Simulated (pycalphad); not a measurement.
Source of the numbers: pycalphad with the COST 507 light-alloy database (1999); pressure 1 atm. The database dates from 1999; later assessments differ in places, in temperatures and in the compounds included. Amounts are mole fractions of atoms. Kinetics are ignored, which matters at the lower temperatures.

### Question
Give the equilibrium state of Ti-3.748Fe (wt.%) at 550 K.

### Answer
hcp, fraction 0.935, with <0.01 Fe wt.%; FETI, fraction 0.065, with 53.8 Fe wt.%.

### Question
Give the equilibrium state of Ti-3.748Fe (wt.%) at 1830 K.

### Answer
bcc, fraction 0.710, with 2.4 Fe wt.%; liquid, fraction 0.290, with 7.1 Fe wt.%.

Database names, with the compositions (at.%) that they take in these runs: FETI: Ti 50 Fe 50.
